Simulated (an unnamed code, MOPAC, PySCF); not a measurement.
Breaking a bond: B2, triplet.

UKS-B3LYP/LANL2DZ = unrestricted B3LYP/LANL2DZ run with PySCF; CASSCF(6,8)/cc-pVTZ (unnamed code); UKS-PBE0 = unnamed code with unrestricted PBE0/cc-pVTZ; MRCISD+Q = FIC MRCISD+Q on CASSCF(6,8)/cc-pVTZ, frozen core run with the unnamed code; PM3, unrestricted, heats of formation (MOPAC).

Energies are in kJ/mol, each relative to the lowest point of its own curve near equilibrium.

```
R / Å  UKS-B3LYP/LANL2DZ  CASSCF(6,8)    UKS-PBE0  MRCISD+Q         PM3
-----  -----------------  -----------  ----------  --------  ----------
1.21               351.2        346.6  (withheld)     331.0        54.7
1.31               162.8        163.2       123.7     152.6  (withheld)
1.38                83.7         85.5  (withheld)      77.9         0.0
1.44                40.7         42.8        22.7      37.5         8.0
1.52                 9.7         11.1         2.0       8.5        30.3
1.58                 0.9          1.4         0.0       0.6        52.5
1.61                 0.0          0.0  (withheld)       0.0  (withheld)
1.64                 0.9   (withheld)         6.3       1.2        77.6
1.70                 7.3          6.1        18.5       8.1       104.3
1.77                20.0         18.4        37.7      21.6       136.6
```

Task: Some entries are withheld; supply them.

Result: 
- 1.21, UKS-PBE0: 290.7
- 1.31, PM3: 5.2
- 1.38, UKS-PBE0: 56.7
- 1.61, UKS-PBE0: 2.3
- 1.61, PM3: 64.8
- 1.64, CASSCF(6,8): 0.5

The scan ran from 1.21 to 6.53 Å; beyond the distances shown full CI changes its symmetry label. The unrestricted determinant behind UKS-B3LYP/LANL2DZ, UKS-PBE0 is spin-contaminated at 1.21 to 1.77 Å (<S²> up to 2.9, against 2.00 for a pure triplet).
